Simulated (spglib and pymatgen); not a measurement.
Film: LuTe3, Cmcm (No. 63), a = 4.3019 Å, b = 25.8618 Å, c = 4.3067 Å, α = β = γ = 90.00°.

Substrate: TiO2, P4₂/mnm (No. 136), a = b = 4.5998 Å, c = 2.9592 Å, α = β = γ = 90.00°; face (001).

Task: Find a small coincidence cell for low-index faces of LuTe3 on TiO2 (001), and its misfit.

Result: One answer among several that fit: lattice matching after Zur and McGill, cells up to 250 Å², about 3 % in length and 1 % in angle, strain as put on the film; geometry alone, chemistry at the interface ignored.

```csv
film face,film meshes,substrate meshes,area (Å²),side 1 (Å),side 2 (Å),angle (°),strain 1 (%),strain 2 (%)
(100),none,–,–,–,–,–,–,–
(010),9,8,169.3,13.01,13.01,90.0,+0.8,+0.7
(001),3,8,169.3,13.01,14.55,63.4,+0.8,+0.7
(110),3,8,169.3,13.01,13.01,90.0,+0.7,-0.7
```

TiO2: Coordinates from mp-2657 of the Materials Project (computed, not measured).

The structure is the DFT-relaxed one (GGA, GGA+U or r2SCAN) of Materials Project entry mp-1080689. Worked out with spglib and pymatgen to 0.01 Å.
